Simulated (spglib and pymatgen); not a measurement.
NaLaCuTe4: one structure

Input:

```yaml
crystal:
  lattice:
    - [4.45723, 0.00000, 0.00000]
    - [0.00000, 4.45723, 0.00000]
    - [0.00000, 0.00000, 19.92708]
  atoms:
    - { symbol: Na, position: [0.00000, 0.50000, 0.12428] }
    - { symbol: Na, position: [0.50000, 0.00000, 0.87572] }
    - { symbol: La, position: [0.00000, 0.50000, 0.60752] }
    - { symbol: La, position: [0.50000, 0.00000, 0.39248] }
    - { symbol: Cu, position: [0.00000, 0.00000, 0.00000] }
    - { symbol: Cu, position: [0.50000, 0.50000, 0.00000] }
    - { symbol: Te, position: [0.00000, 0.00000, 0.26361] }
    - { symbol: Te, position: [0.50000, 0.50000, 0.26361] }
    - { symbol: Te, position: [0.50000, 0.50000, 0.73639] }
    - { symbol: Te, position: [0.00000, 0.00000, 0.73639] }
    - { symbol: Te, position: [0.00000, 0.50000, 0.92191] }
    - { symbol: Te, position: [0.50000, 0.00000, 0.07809] }
    - { symbol: Te, position: [0.00000, 0.50000, 0.43876] }
    - { symbol: Te, position: [0.50000, 0.00000, 0.56124] }
```

Find the space group, the conventional cell and the occupied Wyckoff positions.

Tetragonal, point group 4/mmm, Pearson symbol tP14; the primitive cell holds 14 atoms. Sites, in one of the equivalent choices of origin:

Space group P4/nmm, origin choice 1 (No. 129); a = b = 4.4572 Å, c = 19.9271 Å, α = β = γ = 90.00°

| atom | site | symmetry | x | y | z |
|---|---|---|---|---|---|
| Na | 2c | 4mm | 0.0000 | 0.5000 | 0.1243 |
| La | 2c | 4mm | 0.5000 | 0.0000 | 0.3925 |
| Cu | 2a | -4m2 | 0.0000 | 0.0000 | 0.0000 |
| Te | 4f | 2mm. | 0.0000 | 0.0000 | 0.2636 |
| Te | 2c | 4mm | 0.5000 | 0.0000 | 0.0781 |
| Te | 2c | 4mm | 0.0000 | 0.5000 | 0.4388 |

Structure: Materials Project mp-1209963, relaxed with DFT. (spglib and pymatgen; tolerance 0.01 Å.)
